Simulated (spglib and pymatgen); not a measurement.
Film: TbCuSn, P6₃/mmc (No. 194), a = b = 4.5445 Å, c = 7.5244 Å, α = β = 90.00°, γ = 120.00°.

Substrate: Cu, Fm-3m (No. 225), a = b = c = 3.5774 Å, α = β = γ = 90.00°; face (001).

### Question
Find a small coincidence cell for low-index faces of TbCuSn on Cu (001), and its misfit.

### Answer
Several could match; the one computed here: lattice matching after Zur and McGill, cells up to 250 Å², about 3 % in length and 1 % in angle, strain as put on the film; geometry alone, chemistry at the interface ignored.

```
film face  film meshes  substrate meshes  area (Å²)  side 1 (Å)  side 2 (Å)  angle (°)  strain 1 (%)  strain 2 (%)
---------  -----------  ----------------  ---------  ----------  ----------  ---------  ------------  ------------
(001)                9                25      160.0        8.00       20.39       78.7          +1.6          -2.1
(100)                4                21      134.4        7.59       17.71       90.0          +0.9          -2.6
(110)                4                37      236.8       15.39       15.39       90.0          +2.2          -2.3
(101)                5                30      192.0       10.73       18.24       78.7          -1.4          +1.2
```

Cu: Coordinates from mp-30 of the Materials Project (computed, not measured).

Structure: Materials Project mp-1019275, relaxed with DFT. Worked out with spglib and pymatgen to 0.01 Å.
